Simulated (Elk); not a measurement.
Elk run on NaPt (P1, 2 atoms in the cell): self-consistent single point

Computed with PBEsol, all-electron FP-LAPW, Elk's shipped species files, default APW+lo basis run with Elk.

The input file:

```
tasks
  0

xctype
  22

rgkmax
  7.0

rmtscf
  0.9

stype
  0

swidth
  0.00183747

avec
    5.3875520035    0.0000001128    0.0000000000
   -2.6937760994    4.6657568429    0.0000000000
    0.0000000000    0.0000000000    9.2404394960

sppath
  'species/'

atoms
  2   : nspecies
  'Na.in'   : spfname
  1   : natoms; atposl, bfcmt below
  0.6630590000  0.3663940000  0.4997140000    0.0 0.0 0.0
  'Pt.in'   : spfname
  1   : natoms; atposl, bfcmt below
  0.3369410000  0.6336060000  0.0002860000    0.0 0.0 0.0

ngridk
  11 11 6
```

Output (repeated stretches shortened):

```
│ Elk code version 10.2.4 │

All units are atomic (Hartree, Bohr, etc.)

│ Ground-state run starting from atomic densities │

Lattice vectors :
   5.387552003      0.1128000000E-06   0.000000000
  -2.693776099       4.665756843       0.000000000
   0.000000000       0.000000000       9.240439496

Unit cell volume      :    232.2770009
Brillouin zone volume :    1.067906906

Muffin-tin inner radius fraction :   0.1000000000E-01

Nuclei treated as point charges

Species :    1 (Na)
 parameters loaded from : Na.in
 name : sodium
 nuclear charge    :   -11.00000000
 electronic charge :    11.00000000
 atomic mass :    41907.78700
 muffin-tin radius :    1.980000000
 number of radial points in muffin-tin :    397
 atomic positions (lattice), magnetic fields (Cartesian) :
   1 :   0.00000000  0.00000000  0.00000000    0.00000000  0.00000000  0.00000000

Species :    2 (Pt)
 parameters loaded from : Pt.in
 name : platinum
 nuclear charge    :   -78.00000000
 electronic charge :    78.00000000
 atomic mass :    355605.4398
 muffin-tin radius :    2.520000000
 number of radial points in muffin-tin :    697
 atomic positions (lattice), magnetic fields (Cartesian) :
   1 :   0.67388200  0.26721200  0.50057200    0.00000000  0.00000000  0.00000000

Total number of atoms per unit cell :    2

Spin treatment :
 spin-unpolarised

Number of Bravais lattice symmetries :   24
Number of crystal symmetries         :    1
Crystal has no inversion symmetry
Complex Hermitian eigensolver will be used

k-point grid :     11    11     6
k-point offset :    0.000000000       0.000000000       0.000000000
k-point set is reduced with full crystal symmetry group
Total number of k-points :      726

Muffin-tin radius times maximum |G+k| :    7.000000000
 using average radius
Maximum |G+k| for APW functions       :    3.111111111
Maximum (1/2)|G+k|²                   :    4.839506173
Maximum |G| for potential and density :    12.00000000
 potential will be trimmed for |G| > 2 gkmax
Constant for pseudocharge density :    8
Radial integration step length :    4

G-vector grid sizes :     21    21    36
Number of G-vectors :     6797

Maximum angular momentum used for
 APW functions                      :    8
 outer part of muffin-tin           :    6
 inner part of muffin-tin           :    1

Total nuclear charge    :   -89.00000000
Total core charge       :    50.00000000
Total valence charge    :    39.00000000
Total excess charge     :    0.000000000
Total electronic charge :    89.00000000

Effective Wigner radius, rₛ :   0.8541009363

Number of empty states         :    8
Total number of valence states :   28
Total number of core states    :   50

Total number of local-orbitals :   39

Exchange-correlation functional :     22     0     0
 PBEsol, Phys. Rev. Lett. 100, 136406 (2008)
 gradient requirement :    1
 generalised gradient approximation (GGA)

Smearing type :    0
 Gaussian
Smearing width :   0.1837470000E-02
Effective electronic temperature (K) :    580.2271348

Mixing type :    3
 Broyden mixing, J. Phys. A: Math. Gen. 17, L317 (1984)

Kohn-Sham potential initialised from atomic data

│ Self-consistent loop started │
│ Loop number : 1 │
 total energy                :     -18587.6955946
│ Loop number : 2 │
 total energy                :     -18588.6304883
RMS change in Kohn-Sham potential (target) :   0.6706586990     (  0.1000000000E-05)
Absolute change in total energy (target)   :   0.9348937388     (  0.1000000000E-03)
│ Loop number : 3 │
 total energy                :     -18587.5772679
RMS change in Kohn-Sham potential (target) :   0.6601326732     (  0.1000000000E-05)
Absolute change in total energy (target)   :   0.8194970048     (  0.1000000000E-03)
│ Loop number : 4 │
 total energy                :     -18598.1458876
RMS change in Kohn-Sham potential (target) :   0.3794689707     (  0.1000000000E-05)
Absolute change in total energy (target)   :    10.36374548     (  0.1000000000E-03)
│ Loop number : 5 │
 total energy                :     -18601.0709497
RMS change in Kohn-Sham potential (target) :   0.1435776226     (  0.1000000000E-05)
Absolute change in total energy (target)   :    5.515998506     (  0.1000000000E-03)
│ Loop number : 6 │
 total energy                :     -18602.5662311
RMS change in Kohn-Sham potential (target) :   0.3963996272E-01 (  0.1000000000E-05)
Absolute change in total energy (target)   :    2.874281008     (  0.1000000000E-03)
│ Loop number : 7 │
 total energy                :     -18603.6395713
RMS change in Kohn-Sham potential (target) :   0.2105834373E-02 (  0.1000000000E-05)
Absolute change in total energy (target)   :    1.791910422     (  0.1000000000E-03)
│ Loop number : 8 │
 total energy                :     -18603.7505930
RMS change in Kohn-Sham potential (target) :   0.1160094598E-02 (  0.1000000000E-05)
Absolute change in total energy (target)   :   0.5589993011     (  0.1000000000E-03)
│ Loop number : 9 │
 total energy                :     -18603.6993248
RMS change in Kohn-Sham potential (target) :   0.2065740775E-03 (  0.1000000000E-05)
Absolute change in total energy (target)   :   0.8848168064E-01 (  0.1000000000E-03)
│ Loop number : 10 │
 total energy                :     -18603.7045575
RMS change in Kohn-Sham potential (target) :   0.2445369616E-04 (  0.1000000000E-05)
Absolute change in total energy (target)   :   0.2735311000E-01 (  0.1000000000E-03)
│ Loop number : 11 │
 total energy                :     -18603.7072124
RMS change in Kohn-Sham potential (target) :   0.1565582479E-04 (  0.1000000000E-05)
Absolute change in total energy (target)   :   0.9493109013E-02 (  0.1000000000E-03)
│ Loop number : 12 │
 total energy                :     -18603.7062616
RMS change in Kohn-Sham potential (target) :   0.3347463764E-05 (  0.1000000000E-05)
Absolute change in total energy (target)   :   0.1422512047E-02 (  0.1000000000E-03)
│ Loop number : 13 │
 total energy                :     -18603.7057814
RMS change in Kohn-Sham potential (target) :   0.2074060462E-05 (  0.1000000000E-05)
Absolute change in total energy (target)   :   0.1245774401E-03 (  0.1000000000E-03)
│ Loop number : 14 │
 total energy                :     -18603.7058063
RMS change in Kohn-Sham potential (target) :   0.1030917972E-05 (  0.1000000000E-05)
Absolute change in total energy (target)   :   0.6236223271E-05 (  0.1000000000E-03)
│ Loop number : 15 │
 total energy                :     -18603.7058539
RMS change in Kohn-Sham potential (target) :   0.1470367914E-06 (  0.1000000000E-05)
Absolute change in total energy (target)   :   0.4604780406E-04 (  0.1000000000E-03)
Convergence targets achieved

│ Loop number : 16 │

Energies :
 Fermi                       :     0.217140168418
 sum of eigenvalues          :     -11420.6538697
 electron kinetic            :      21263.4885813
 core electron kinetic       :      20390.0743140
 Coulomb                     :     -39501.0308279
 Coulomb potential           :     -32202.0960371
 nuclear-nuclear             :     -1163.22059918
 electron-nuclear            :     -44473.5244202
 Hartree                     :      6135.71419155
 Madelung                    :     -23399.9828093
 xc potential                :     -482.046413864
 exchange                    :     -360.374098914
 correlation                 :     -5.78951033117
 total energy                :     -18603.7058558

Density of states at Fermi energy :    30.33337730
 (states/Hartree/unit cell)

Estimated indirect band gap :   0.8303079569E-03
 from k-point    363 to k-point    467
Estimated direct band gap   :   0.3326606308E-01
 at k-point    586

Charges :
 core                        :    50.00000000
 valence                     :    39.00000000
 interstitial                :    2.547927331
 muffin-tins (core leakage)
  species :    1 (Na)
   atom    1                 :    9.986068016     (  0.6361577931E-12)
  species :    2 (Pt)
   atom    1                 :    76.46600465     (  0.6731152191E-03)
 total in muffin-tins        :    86.45207267
 total calculated charge     :    88.99756508
 total charge                :    89.00000000
 error                       :   0.2434921610E-02

│ Self-consistent loop stopped │
```

The run converged in 16 iterations. The count includes the last loop, which Elk runs after its targets are met.

The starting cell comes from a database of computed structures (which also holds hypothetical and non-ambient phases and stackings), without a prior relaxation at this level. Its atoms were displaced at random from the sites of space group no. 187. Spin-orbit coupling is off. Spin polarisation is off. Values depend on the basis (sphere radii, cutoffs, local orbitals), which need not be converged. The log's line on a gap gives a spacing of levels on this mesh, which the program prints for metals too.

Cost on one core of a shared machine: roughly 2 min.
